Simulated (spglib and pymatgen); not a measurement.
Simulated powder pattern, Cu Kα1, λ = 1.54056 Å (kinematic, ideal powder, no thermal factors, no anomalous dispersion; the 14 strongest lines at most, above 1 %, up to 2θ = 90°):

| 2θ (°) | I/Imax (%) |
|---|---|
| 20.10 | 20 |
| 23.59 | 99 |
| 23.62 | 100 |
| 26.92 | 70 |
| 28.45 | 24 |
| 29.79 | 60 |
| 32.45 | 24 |
| 34.01 | 26 |
| 34.78 | 20 |
| 35.55 | 47 |
| 36.56 | 14 |
| 43.61 | 17 |
| 46.00 | 22 |
| 48.91 | 20 |

Question: Which structure gives this pattern?
(A) KPH2O4, P2/c (No. 13), a = 7.5435 Å, b = 7.3677 Å, c = 10.3092 Å, α = γ = 90.00°, β = 133.04°
(B) KPH2O4, P2₁/c (No. 14), a = 6.2009 Å, b = 4.5595 Å, c = 14.4859 Å, α = γ = 90.00°, β = 92.03°
(C) KPH2O4, P2₁2₁2₁ (No. 19), a = 7.3283 Å, b = 7.6968 Å, c = 7.7400 Å, α = β = γ = 90.00°
(D) KPH2O4, P-1 (No. 2), a = 7.0697 Å, b = 7.3049 Å, c = 7.3910 Å, α = 88.08°, β = 86.93°, γ = 87.80°

Answer: A, KPH2O4, P2/c (No. 13), a = 7.5435 Å, b = 7.3677 Å, c = 10.3092 Å, α = γ = 90.00°, β = 133.04°

Other candidates: KPH2O4, DFT-relaxed, Materials Project mp-24262; KPH2O4, DFT-relaxed, Materials Project mp-24263; KPH2O4, DFT-relaxed, Materials Project mp-604119.

Coordinates from mp-699437 of the Materials Project (computed, not measured). Worked out with spglib and pymatgen to 0.01 Å.
